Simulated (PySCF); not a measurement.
Method: TPSSh-D3(BJ)/def2-TZVP // r2SCAN-D4/def2-SVP (PySCF). Isolated molecules, 0 K electronic values unless said otherwise. One relaxed conformer stands for a flexible species; it need not be the lowest. 

Reference species: [Zr(OH)4] (neutral, multiplicity 1).

The LUMO comes out as -0.19 eV. The HOMO comes out as -7.52 eV and the charge on the central atom (Mulliken) is 1.85 e.

After one change: the LUMO falls by 1.60 eV; the HOMO drops by 3.55 eV; the charge on the central atom (Mulliken) falls by 0.04 e.

### Question
Name the change that produced these shifts. The new species is one of these.
(A) [Zr(F)3(OH)]
(B) [Zr(F)2(OH)2]
(C) [Zr(F)(OH)3]
(D) [Zr(F)4]

### Answer
D, [Zr(F)4]
